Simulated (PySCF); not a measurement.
Gas-phase reaction: 2 GaH₃ + N₂ ⇌ 2 GaNH₂ + H₂

Method: PySCF energies plus ideal-gas RRHO corrections (1 bar). † marks an energy on the PBE0/def2-TZVP geometry and frequencies; other levels use their own. MP2 and CCSD(T) freeze the core. 6-31G* has spherical d functions here. All species are closed-shell singlets. B3LYP is the form with VWN-RPA correlation. Ga: all electrons, no relativistic terms. GaH₃, GaNH₂: computed as isolated molecules; such fragments, hydroxides, amides, oligomers or adducts are transient or little studied in the gas. MP2 isn't extrapolated to the basis-set limit; its ΔH°(298 K) is -9.7 kJ in def2-SVP and -63.5 kJ in def2-TZVPP. CCSD(T) isn't extrapolated to the basis-set limit; its ΔH°(298 K) is -19.3 kJ in def2-SVP and -59.1 kJ in def2-TZVPP. The harmonic model lacks anharmonicity and excited electronic states, which grow with temperature; levels with a mode under 35 cm⁻¹ are left out.

ΔH° and ΔS° at 298 K: B3LYP/6-31G* -93 kJ, 6 J/K; CCSD(T)/def2-TZVPP† -59 kJ, 5 J/K; HF/6-31G* 37 kJ, 2 J/K; HF/def2-TZVP† -4 kJ, 5 J/K; MP2/def2-SVP† -10 kJ, 5 J/K; MP2/def2-TZVPP† -63 kJ, 5 J/K.

Task: With the heat capacities included, give log10 K (1 bar) at 600, 800, 1200, 1400, 1800 K from B3LYP/6-31G*, CCSD(T)/def2-TZVPP†, HF/6-31G*, HF/def2-TZVP†, MP2/def2-SVP†, MP2/def2-TZVPP†.

Result: 
```json
[
 {"T (K)": "600", "B3LYP/6-31G*": "8.5", "CCSD(T)/def2-TZVPP†": "5.5", "HF/6-31G*": "-3.0", "HF/def2-TZVP†": "0.7", "MP2/def2-SVP†": "1.2", "MP2/def2-TZVPP†": "5.9"},
 {"T (K)": "800", "B3LYP/6-31G*": "6.5", "CCSD(T)/def2-TZVPP†": "4.3", "HF/6-31G*": "-2.2", "HF/def2-TZVP†": "0.7", "MP2/def2-SVP†": "1.1", "MP2/def2-TZVPP†": "4.6"},
 {"T (K)": "1200", "B3LYP/6-31G*": "4.5", "CCSD(T)/def2-TZVPP†": "3.0", "HF/6-31G*": "-1.3", "HF/def2-TZVP†": "0.6", "MP2/def2-SVP†": "0.9", "MP2/def2-TZVPP†": "3.2"},
 {"T (K)": "1400", "B3LYP/6-31G*": "3.9", "CCSD(T)/def2-TZVPP†": "2.6", "HF/6-31G*": "-1.1", "HF/def2-TZVP†": "0.6", "MP2/def2-SVP†": "0.8", "MP2/def2-TZVPP†": "2.8"},
 {"T (K)": "1800", "B3LYP/6-31G*": "3.1", "CCSD(T)/def2-TZVPP†": "2.1", "HF/6-31G*": "-0.9", "HF/def2-TZVP†": "0.5", "MP2/def2-SVP†": "0.7", "MP2/def2-TZVPP†": "2.2"}
]
```
